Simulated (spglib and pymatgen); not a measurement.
**K$_{3}$BiCl$_{6}$ in Fm-3m**

Space group Fm-3m (No. 225); a = 11.2410 Å, b = 11.2410 Å, c = 11.2410 Å, α = 90.00°, β = 90.00°, γ = 90.00°

```tsv
atom	site	symmetry	x	y	z
K	8c	-43m	0.2500	0.2500	0.2500
K	4b	m-3m	0.5000	0.5000	0.5000
Bi	4a	m-3m	0.0000	0.0000	0.0000
Cl	24e	4m.m	0.0000	0.0000	0.2392
```

List all atoms of the conventional cell.

40 atoms, in fractional coordinates:

```csv
atom,x,y,z
K,0.2500,0.2500,0.2500
K,0.2500,0.2500,0.7500
K,0.2500,0.7500,0.2500
K,0.2500,0.7500,0.7500
K,0.7500,0.2500,0.2500
K,0.7500,0.2500,0.7500
K,0.7500,0.7500,0.2500
K,0.7500,0.7500,0.7500
K,0.0000,0.0000,0.5000
K,0.0000,0.5000,0.0000
K,0.5000,0.0000,0.0000
K,0.5000,0.5000,0.5000
Bi,0.0000,0.0000,0.0000
Bi,0.0000,0.5000,0.5000
Bi,0.5000,0.0000,0.5000
Bi,0.5000,0.5000,0.0000
Cl,0.0000,0.0000,0.2392
Cl,0.0000,0.0000,0.7608
Cl,0.0000,0.2392,0.0000
Cl,0.0000,0.2608,0.5000
Cl,0.0000,0.5000,0.2608
Cl,0.0000,0.5000,0.7392
Cl,0.0000,0.7392,0.5000
Cl,0.0000,0.7608,0.0000
Cl,0.2392,0.0000,0.0000
Cl,0.2392,0.5000,0.5000
Cl,0.2608,0.0000,0.5000
Cl,0.2608,0.5000,0.0000
Cl,0.5000,0.0000,0.2608
Cl,0.5000,0.0000,0.7392
Cl,0.5000,0.2392,0.5000
Cl,0.5000,0.2608,0.0000
Cl,0.5000,0.5000,0.2392
Cl,0.5000,0.5000,0.7608
Cl,0.5000,0.7392,0.0000
Cl,0.5000,0.7608,0.5000
Cl,0.7392,0.0000,0.5000
Cl,0.7392,0.5000,0.0000
Cl,0.7608,0.0000,0.0000
Cl,0.7608,0.5000,0.5000
```

Structure: Materials Project mp-1110887, relaxed with DFT. By spglib and pymatgen, symprec 0.01 Å.
